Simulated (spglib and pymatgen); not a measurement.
Space group C2/m (No. 12); a = 9.392 Å, b = 5.622 Å, c = 4.729 Å, α = γ = 90.00°, β = 91.47°

| atom | site | symmetry | x | y | z |
|---|---|---|---|---|---|
| V | 4i | m | 0.2370 | 0.5000 | 0.0073 |
| Re | 4h | 2 | 0.5000 | 0.2801 | 0.5000 |
| O | 4i | m | 0.1184 | 0.0000 | 0.2808 |
| O | 4i | m | 0.0948 | 0.5000 | 0.3093 |
| O | 8j | 1 | 0.3541 | 0.2591 | 0.2012 |

List all atoms of the conventional cell.

24 atoms, in fractional coordinates:

```tsv
atom	x	y	z
V	0.2370	0.5000	0.0073
V	0.2630	0.0000	0.9927
V	0.7370	0.0000	0.0073
V	0.7630	0.5000	0.9927
Re	0.0000	0.2199	0.5000
Re	0.0000	0.7801	0.5000
Re	0.5000	0.2801	0.5000
Re	0.5000	0.7199	0.5000
O	0.1184	0.0000	0.2808
O	0.3816	0.5000	0.7192
O	0.6184	0.5000	0.2808
O	0.8816	0.0000	0.7192
O	0.0948	0.5000	0.3093
O	0.4052	0.0000	0.6907
O	0.5948	0.0000	0.3093
O	0.9052	0.5000	0.6907
O	0.1459	0.2409	0.7988
O	0.1459	0.7591	0.7988
O	0.3541	0.2591	0.2012
O	0.3541	0.7409	0.2012
O	0.6459	0.2591	0.7988
O	0.6459	0.7409	0.7988
O	0.8541	0.2409	0.2012
O	0.8541	0.7591	0.2012
```

The structure is the DFT-relaxed one (GGA, GGA+U or r2SCAN) of Materials Project entry mp-1276532. (spglib and pymatgen; tolerance 0.01 Å.)
